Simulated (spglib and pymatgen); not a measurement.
Space group P2/m (No. 10); a = 3.9783 Å, b = 3.9230 Å, c = 12.2731 Å, α = 90.00°, β = 91.57°, γ = 90.00°

| atom | site | symmetry | x | y | z |
|---|---|---|---|---|---|
| Sr | 2m | m | 0.0171 | 0.0000 | 0.6428 |
| Fe | 1h | 2/m | 0.5000 | 0.5000 | 0.5000 |
| Cu | 1a | 2/m | 0.0000 | 0.0000 | 0.0000 |
| Pb | 2n | m | 0.4979 | 0.5000 | 0.1432 |
| O | 2n | m | 0.4824 | 0.5000 | 0.3211 |
| O | 1g | 2/m | 0.5000 | 0.0000 | 0.5000 |
| O | 1f | 2/m | 0.0000 | 0.5000 | 0.5000 |
| O | 2m | m | 0.1232 | 0.0000 | 0.8559 |

### Question
List the spots of the zero-order Laue zone for the beam along [111].

### Answer
one of each Friedel pair, out to 0.99 1/Å (kinematic intensities, thin crystal, no double diffraction; above 0.5 % of the strongest):

```json
[
 {"hkl": "1 0 -1", "g (1/Å)": "0.262", "d (Å)": "3.814", "I (%)": "9.3"},
 {"hkl": "0 1 -1", "g (1/Å)": "0.268", "d (Å)": "3.737", "I (%)": "4.7"},
 {"hkl": "1 -1 0", "g (1/Å)": "0.358", "d (Å)": "2.793", "I (%)": "100"},
 {"hkl": "1 1 -2", "g (1/Å)": "0.391", "d (Å)": "2.560", "I (%)": "1.7"},
 {"hkl": "2 -1 -1", "g (1/Å)": "0.568", "d (Å)": "1.761", "I (%)": "4.1"},
 {"hkl": "1 -2 1", "g (1/Å)": "0.575", "d (Å)": "1.738", "I (%)": "0.6"},
 {"hkl": "2 1 -3", "g (1/Å)": "0.609", "d (Å)": "1.642", "I (%)": "21"},
 {"hkl": "1 2 -3", "g (1/Å)": "0.616", "d (Å)": "1.623", "I (%)": "19"},
 {"hkl": "2 -2 0", "g (1/Å)": "0.716", "d (Å)": "1.396", "I (%)": "37"},
 {"hkl": "2 2 -4", "g (1/Å)": "0.781", "d (Å)": "1.280", "I (%)": "3.4"},
 {"hkl": "3 0 -3", "g (1/Å)": "0.787", "d (Å)": "1.271", "I (%)": "14"},
 {"hkl": "0 3 -3", "g (1/Å)": "0.803", "d (Å)": "1.246", "I (%)": "12"},
 {"hkl": "3 1 -4", "g (1/Å)": "0.853", "d (Å)": "1.173", "I (%)": "5.2"},
 {"hkl": "1 3 -4", "g (1/Å)": "0.866", "d (Å)": "1.155", "I (%)": "6.8"},
 {"hkl": "3 -2 -1", "g (1/Å)": "0.912", "d (Å)": "1.096", "I (%)": "1.6"},
 {"hkl": "3 2 -5", "g (1/Å)": "0.989", "d (Å)": "1.011", "I (%)": "4.1"}
]
```

Structure: Materials Project mp-1218844, relaxed with DFT. Analysis: spglib and pymatgen, 0.01 Å.
